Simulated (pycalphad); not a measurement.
An equivalent pycalphad script:

```python
from pycalphad import Database, equilibrium, calculate, variables as v
import numpy as np
db = Database('COST507.tdb')
comps = ['AL', 'MG', 'VA']
phases = ['ALMG_BETA', 'ALMG_EPS', 'ALMG_GAMMA', 'FCC_A1', 'HCP_A3', 'LIQUID']
eq = equilibrium(db, comps, phases, {v.X('MG'): 0.588, v.T: np.arange(1100, 349, -40), v.P: 101325, v.N: 1}, output=['HM', 'SM'])
```

Source of the numbers: pycalphad with the COST 507 light-alloy database (1999); pressure 1 atm. The data set is of 1999 and partly superseded. Phase fractions are per mole of atoms. Kinetics are ignored, which matters at the lower temperatures.

Results at three of the temperatures:

```
T = 1100.00 K, P = 101325 Pa, N = 1 mol of atoms
G = -59693 J/mol, H = 30080 J/mol, S = 81.61 J/(mol K)  (SER reference)
chemical potentials (J/mol): Al -59686, Mg -59697
phase             fraction      x(Al)      x(Mg)
LIQUID              1.0000     0.4120     0.5880
```

```
T = 900.00 K, P = 101325 Pa, N = 1 mol of atoms
G = -44015 J/mol, H = 23437 J/mol, S = 74.95 J/(mol K)  (SER reference)
chemical potentials (J/mol): Al -43955, Mg -44058
phase             fraction      x(Al)      x(Mg)
LIQUID              1.0000     0.4120     0.5880
```

```
T = 780.00 K, P = 101325 Pa, N = 1 mol of atoms
G = -35289 J/mol, H = 19653 J/mol, S = 70.44 J/(mol K)  (SER reference)
chemical potentials (J/mol): Al -35168, Mg -35374
phase             fraction      x(Al)      x(Mg)
LIQUID              1.0000     0.4120     0.5880
```

Changes of the phase set, refined by bisection:

```json
[
 {"T (K)": "733.7", "phases above": "liquid", "phases below": "ALMG_GAMMA + liquid"},
 {"T (K)": "719.6", "phases above": "ALMG_GAMMA + liquid", "phases below": "ALMG_GAMMA"},
 {"T (K)": "517.2", "phases above": "ALMG_GAMMA", "phases below": "ALMG_GAMMA + hcp"}
]
```

Database names, with the compositions (at.%) that they take in these runs: ALMG_GAMMA: Mg 59 Al 41.
